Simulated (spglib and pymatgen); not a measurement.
```
CELL_PARAMETERS angstrom
     -2.25284     2.25284     5.06712
      2.25284    -2.25284     5.06712
      2.25284     2.25284    -5.06712
ATOMIC_POSITIONS crystal
  Ba 0.00000 0.00000 0.00000
  Zn 0.75000 0.25000 0.50000
  Zn 0.25000 0.75000 0.50000
  Si 0.62051 0.62051 0.00000
  Si 0.37949 0.37949 0.00000
```

### Question
Write the same structure as an XYZ file.

### Answer

```xyz
5
Lattice="-2.2528 2.2528 5.0671 2.2528 -2.2528 5.0671 2.2528 2.2528 -5.0671" Properties=species:S:1:pos:R:3 pbc="T T T"
Ba     0.0000     0.0000     0.0000
Zn     0.0000     2.2528     2.5336
Zn     2.2528     0.0000     2.5336
Si     0.0000     0.0000     6.2884
Si     0.0000     0.0000     3.8458
```

Structure: Materials Project mp-1070267, relaxed with DFT. (spglib and pymatgen; tolerance 0.01 Å.)
